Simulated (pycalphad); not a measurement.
Phase fractions of Mg-1.47Al (at.%)

All values are pycalphad results on the COST 507 light-alloy database (1999) (1 atm), not direct measurements. These are 1990s assessments: newer ones move some temperatures and phases. Phase fractions are per mole of atoms. Diffusion is slow at the low end, where real alloys seldom reach equilibrium.

```csv
T (°C),liquid,hcp,ALMG_GAMMA
652,1.000,-,-
627,…,…,-
602,-,1.000,-
152,-,1.000,-
127,-,0.996,0.004
102,-,0.988,0.012
77,-,0.981,0.019
```

**Question.** Complete the blanks.

**Answer.** 
- 627, liquid: 0.097
- 627, hcp: 0.903

Database names, with the compositions (at.%) that they take in these runs: ALMG_GAMMA: Mg 59 Al 41.
